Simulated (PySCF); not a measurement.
Gas-phase reaction: 2 CrO2Cl2 + O2 → 2 CrO3 + 4 Cl

Computed with PySCF and rigid-rotor harmonic-oscillator thermochemistry at 1 bar. S°(298 K) at PBE0/def2-TZVP differs from the NASA 1993 table for CrO3 (+11 J/mol/K); whether the harmonic model or the table's entry is off was not settled. † marks an energy on the PBE0/def2-TZVP geometry and frequencies; other levels use their own. MP2 and CCSD(T) freeze the core. Open shells (unrestricted): O2 (multiplicity 3), Cl (multiplicity 2, electronic degeneracy 6); the rest are closed-shell singlets. Spin-orbit splitting is ignored; it lowers the true energy and changes the entropy of Cl. B3LYP is the form with VWN-RPA correlation. MP2 isn't extrapolated to the basis-set limit; its ΔH°(298 K) is 1030.3 kJ in def2-SVP and 1069.0 kJ in def2-TZVPP. CCSD(T) isn't extrapolated to the basis-set limit; its ΔH°(298 K) is 818.2 kJ in def2-SVP and 891.5 kJ in def2-TZVPP. The harmonic model lacks anharmonicity and excited electronic states, which grow with temperature; levels with a mode under 35 cm⁻¹ are left out. Strong static correlation: CrO3. Warning, large T1 diagnostic: CrO2Cl2, CrO3 (CCSD(T)/def2-SVP†, CCSD(T)/def2-TZVPP†).

| level | ΔE electronic, kJ | ΔH°(298 K), kJ | ΔS°(298 K), J/K | ΔG°(1600 K), kJ |
|---|---|---|---|---|
| B3LYP/def2-TZVP† | 919 | 912 | 369 | 321 |
| CCSD(T)/def2-SVP† | 825 | 818 | 369 | 227 |
| CCSD(T)/def2-TZVPP† | 898 | 891 | 369 | 300 |
| HF/def2-TZVP† | 695 | 689 | 369 | 97 |
| M06-2X/def2-TZVP† | 974 | 968 | 369 | 377 |
| MP2/def2-SVP† | 1037 | 1030 | 369 | 439 |
| PBE/def2-TZVP† | 1008 | 1001 | 369 | 410 |
| PBE0/def2-SVP† | 977 | 970 | 369 | 379 |
| PBE0/def2-TZVP | 985 | 979 | 369 | 387 |
| ωB97X-V/def2-TZVP† | 960 | 954 | 369 | 362 |
ΔH° is lowest at HF/def2-TZVP† and highest at MP2/def2-SVP†. No reference value is set beside these.
